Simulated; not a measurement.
Run on CaCd₂P₂ (P-3m1, 5 atoms in the cell): relaxation of cell and atoms.

Method: PBEsol, default PAW files made with PBE (plane waves).

```
CELL_PARAMETERS angstrom
      4.22044     0.00000     0.00000
     -2.11022     3.65501     0.00000
      0.00000     0.00000     7.30146
ATOMIC_POSITIONS crystal
  Ca 0.00000 0.00000 0.00000
  Cd 0.33333 0.66667 0.63000
  Cd 0.66667 0.33333 0.37000
  P  0.33333 0.66667 0.26000
  P  0.66667 0.33333 0.74000
```

Reference input (self-consistent single point, DFT, PBEsol, plane waves, default PAW files made with PBE): basis.ecutwfc = 30.9 Ry; kpoints.mp_grid.grid = 7 7 4; hamiltonian.xc = pbesol; hamiltonian.pseudopotentials = {kind: paw} (the program's default PAW files); scf.occupations.method = gaussian; scf.occupations.width = 0.0037 Ry. This run's input differs from it in these lines:

Input for the program:
```diff
@@ -13,3 +13,3 @@
 basis:
-  ecutwfc: 30.9 Ry
+  ecutwfc: 18.4 Ry
 kpoints:
@@ -21,2 +21,4 @@
   occupations: { method: gaussian, width: 0.0037 Ry }
+relax:
+  cell: {}
 output:
```

Output (repeated stretches shortened):

```
   [... SCF lines of the steps left out ...]
relax step   1: F+E_penalty+E_count = -19641.08086141 eV  Δ(F+E_penalty+E_count) = +0.000e0 eV  max|allowed force component| = 9.230e-1 eV/Å  Δτ_max = 0.0000 Å  P = -0.234 GPa  Ω = 112.630 Å³  (8 SCF iters, dr2 threshold 1.00e-7 eV, accepted)
relax step   2: F+E_penalty+E_count = -19641.92182172 eV  Δ(F+E_penalty+E_count) = -8.410e-1 eV  max|allowed force component| = 2.111e-1 eV/Å  Δτ_max = 0.1860 Å  P = +5.868 GPa  Ω = 108.768 Å³  energy of the carried Pulay correction = +9.217e-1 eV  [...]
   [... lines left out ...]
relax step  53: F+E_penalty+E_count = -19641.31500145 eV  Δ(F+E_penalty+E_count) = -1.090e-3 eV  max|allowed force component| = 3.649e-5 eV/Å  Δτ_max = 0.0002 Å  P = -0.000 GPa  Ω = 108.595 Å³  energy of the carried Pulay correction = +1.087e-3 eV  [...]
relax step  54: F+E_penalty+E_count = -19641.31500145 eV  Δ(F+E_penalty+E_count) = -6.257e-10 eV  max|allowed force component| = 3.440e-5 eV/Å  Δτ_max = 0.0000 Å  P = -0.010 GPa  Ω = 108.595 Å³  stress off target by 4.85e-2 GPa  SCF on the basis [...]
basis re-selected at this cell: Δ(F+E_penalty+E_count) = -6.257e-10 eV, ΔP = -0.010 GPa vs the last step
the relaxation is at rest under the 12 symmetry operations that the run kept from its start: a minimum is not shown …
Stability not checked: this state was not tested for a lower state beside it, because too few of the mixer's solves of this state at the end of the SCF gave a …
Free energy (F): -19641.315001 eV
Internal energy: -19641.315001 eV  (E = F + TS)
   [... lines left out ...]
Fermi energy:    10.438538 eV
  cell:  # Å, volume = 108.5948 Å³
   [... lines left out ...]
    - { symbol: Cd, position: [0.3333333333333333, 0.6666666666666666, 0.6368973265129851] }
    - { symbol: Cd, position: [0.6666666666666666, 0.3333333333333333, 0.3631026734870147] }
    - { symbol: P, position: [0.3333333333333333, 0.6666666666666666, 0.23834471651668296] }
    - { symbol: P, position: [0.6666666666666666, 0.3333333333333333, 0.7616552834833169] }
```

The run converged. 

Summary of the result:
| Quantity | Result |
|---|---|
| Free energy E − TS (on the zero of these files) | -19641.3150 eV |
| Top of the valence band (on the code's own zero) | 9.98 eV |
| Gap on the k-point mesh | 0.92 eV |
| Pressure | -0.01 GPa |
| Final cell | a = b = 4.2467 Å, c = 6.9531 Å, α = β = 90.00°, γ = 120.00° |
| Final volume per atom | 21.72 Å³ |
| Relaxation steps | 54 |

The starting cell was generated: these elements placed on a structure prototype, without a prior relaxation; it need not be a known phase or ordering of this composition. Its lattice was rescaled by a random factor within 2.5 % of one. The relaxation keeps the symmetry of its start, so its end need not be a minimum. The program's pressure includes its estimate of the finite-basis (Pulay) stress. Without the estimate this run gives -38.70 GPa. The cutoff lies below the one recommended for these files.

Cost on one core of a shared machine: roughly 3 min.
